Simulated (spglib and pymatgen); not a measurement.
# Ti4P6PbO24: one structure

Consider the following.

```yaml
crystal:
  lattice:
    - [4.22290, 2.43809, 7.65227]
    - [-4.22290, 2.43809, 7.65227]
    - [0.00000, -4.87618, 7.65227]
  atoms:
    - { symbol: Ti, position: [0.84990, 0.84990, 0.84990] }
    - { symbol: Ti, position: [0.15010, 0.15010, 0.15010] }
    - { symbol: Ti, position: [0.35457, 0.35457, 0.35457] }
    - { symbol: Ti, position: [0.64543, 0.64543, 0.64543] }
    - { symbol: P, position: [0.75050, 0.46380, 0.03030] }
    - { symbol: P, position: [0.24950, 0.53620, 0.96970] }
    - { symbol: P, position: [0.46380, 0.03030, 0.75050] }
    - { symbol: P, position: [0.53620, 0.96970, 0.24950] }
    - { symbol: P, position: [0.03030, 0.75050, 0.46380] }
    - { symbol: P, position: [0.96970, 0.24950, 0.53620] }
    - { symbol: Pb, position: [0.00000, 0.00000, 0.00000] }
    - { symbol: O, position: [0.90170, 0.09340, 0.72920] }
    - { symbol: O, position: [0.09830, 0.90660, 0.27080] }
    - { symbol: O, position: [0.09340, 0.72920, 0.90170] }
    - { symbol: O, position: [0.90660, 0.27080, 0.09830] }
    - { symbol: O, position: [0.72920, 0.90170, 0.09340] }
    - { symbol: O, position: [0.27080, 0.09830, 0.90660] }
    - { symbol: O, position: [0.15910, 0.22950, 0.51780] }
    - { symbol: O, position: [0.84090, 0.77050, 0.48220] }
    - { symbol: O, position: [0.22950, 0.51780, 0.15910] }
    - { symbol: O, position: [0.77050, 0.48220, 0.84090] }
    - { symbol: O, position: [0.51780, 0.15910, 0.22950] }
    - { symbol: O, position: [0.48220, 0.84090, 0.77050] }
    - { symbol: O, position: [0.46500, 0.18460, 0.55030] }
    - { symbol: O, position: [0.53500, 0.81540, 0.44970] }
    - { symbol: O, position: [0.18460, 0.55030, 0.46500] }
    - { symbol: O, position: [0.81540, 0.44970, 0.53500] }
    - { symbol: O, position: [0.55030, 0.46500, 0.18460] }
    - { symbol: O, position: [0.44970, 0.53500, 0.81540] }
    - { symbol: O, position: [0.37190, 0.99730, 0.21500] }
    - { symbol: O, position: [0.62810, 0.00270, 0.78500] }
    - { symbol: O, position: [0.99730, 0.21500, 0.37190] }
    - { symbol: O, position: [0.00270, 0.78500, 0.62810] }
    - { symbol: O, position: [0.21500, 0.37190, 0.99730] }
    - { symbol: O, position: [0.78500, 0.62810, 0.00270] }
```

Task: Reduce this cell to its standard setting and name the space group.

Result: Trigonal, point group -3, Pearson symbol hR35; the primitive cell holds 35 atoms. Sites, in one of the equivalent choices of origin:

Space group R-3, hexagonal axes (No. 148); a = b = 8.4458 Å, c = 22.9568 Å, α = β = 90.00°, γ = 120.00°

```tsv
atom	site	symmetry	x	y	z
Ti	6c	3.	0.0000	0.0000	0.1501
Ti	6c	3.	0.0000	0.0000	0.3546
P	18f	1	0.3823	0.0512	0.0815
Pb	3a	-3.	0.0000	0.0000	0.0000
O	18f	1	0.0064	0.1853	0.0919
O	18f	1	0.2157	0.1430	0.3021
O	18f	1	0.0650	0.2154	0.4000
O	18f	1	0.1772	0.1974	0.1947
```

Coordinates from mp-554218 of the Materials Project (computed, not measured). Analysis: spglib and pymatgen, 0.01 Å.
